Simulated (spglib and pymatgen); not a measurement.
# AgB3O5 structure problem

AgB$_{3}$O$_{5}$: orthorhombic, a = 10.3349 Å, b = 8.3252 Å, c = 3.8736 Å, α = 90.00°, β = 90.00°, γ = 90.00°.

Question: Give the spacings of the planes (-2 3 3) and (-2 3 1) and the angle between them.

Answer: d(-2 3 3) = 1.142 Å, d(-2 3 1) = 2.067 Å, angle between normals 29.9°; both lie in the zone [-3 -2 0].

Question: Give the spacings of the planes (-2 3 1) and (3 3 -1) and the angle between them.

Answer: d(-2 3 1) = 2.067 Å, d(3 3 -1) = 1.887 Å, angle between normals 88.4°; both lie in the zone [-6 1 -15].

Question: Compute d for (3 1 -2) and (2 2 -1) and their interplanar angle.

Answer: d(3 1 -2) = 1.655 Å, d(2 2 -1) = 2.486 Å, angle between normals 26.1°; both lie in the zone [3 -1 4].

Coordinates from mp-1194753 of the Materials Project (computed, not measured). By spglib and pymatgen, symprec 0.01 Å.
